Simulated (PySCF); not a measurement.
Gas-phase reaction: SiH + C₄H₈ (isobutene) → CH₃SiH₂ + C₃H₄ (allene)

Energies from PySCF, thermal terms from the rigid-rotor harmonic-oscillator model, ideal gas at 1 bar. † marks an energy on the PBE0/def2-TZVP geometry and frequencies; other levels use their own. 6-31G* has spherical d functions here. Open shells (unrestricted): SiH (multiplicity 2), CH₃SiH₂ (multiplicity 2); the rest are closed-shell singlets. Spin-orbit splitting is ignored; it lowers the true energy and changes the entropy of SiH. B3LYP is the form with VWN-RPA correlation. CH₃SiH₂: computed as isolated molecules; such fragments, hydroxides, amides, oligomers or adducts are transient or little studied in the gas.

B3LYP/6-31G* gives ΔH°(298 K) = -16 kJ.

Problem. What do HF/def2-TZVP†, PBE/def2-TZVP†, BLYP/def2-TZVP† give?

Solution. HF/def2-TZVP†: -19 kJ; PBE/def2-TZVP†: -46 kJ; BLYP/def2-TZVP†: -50 kJ. For scale, ΔH°(298 K) is -16 kJ at this level, -24 kJ at ωB97M-V/def2-TZVP†, and runs from -56 to 4 kJ over the 19 levels computed († marks an energy on the PBE0/def2-TZVP geometry).
